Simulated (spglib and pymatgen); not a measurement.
Simulated powder pattern, Co Kα, λ = 1.79026 Å (kinematic, ideal powder, no thermal factors, no anomalous dispersion; the 14 strongest lines at most, above 1 %, up to 2θ = 90°):

```
2θ (°)  I/Imax (%)
------  ----------
32.48           37
37.55           38
39.69          100
40.13           13
42.78           40
45.11           66
51.60           17
65.39           11
66.00           10
66.50           14
67.61           16
71.21           25
83.54           21
86.37           17
```

Task: To which candidate does the pattern belong?
A. TbNiSb2, P4/nmm, origin choice 1 (No. 129), a = b = 4.3832 Å, c = 9.3299 Å, α = β = γ = 90.00°
B. Lu5Ni2Sb, I4/mcm (No. 140), a = b = 7.3800 Å, c = 13.1490 Å, α = β = γ = 90.00°
C. Lu6MnSb2, P-62m (No. 189), a = b = 7.9224 Å, c = 4.2474 Å, α = β = 90.00°, γ = 120.00°
D. Lu2InNi2, Cmmm (No. 65), a = 3.8289 Å, b = 13.9890 Å, c = 3.5332 Å, α = β = γ = 90.00°

Result: B, Lu5Ni2Sb, I4/mcm (No. 140), a = b = 7.3800 Å, c = 13.1490 Å, α = β = γ = 90.00°

Other candidates: Lu6MnSb2, DFT-relaxed, Materials Project mp-1206042; TbNiSb2, DFT-relaxed, Materials Project mp-1079028; Lu2InNi2, DFT-relaxed, Materials Project mp-1068243.

Coordinates from mp-1210754 of the Materials Project (computed, not measured). Analysis: spglib and pymatgen, 0.01 Å.
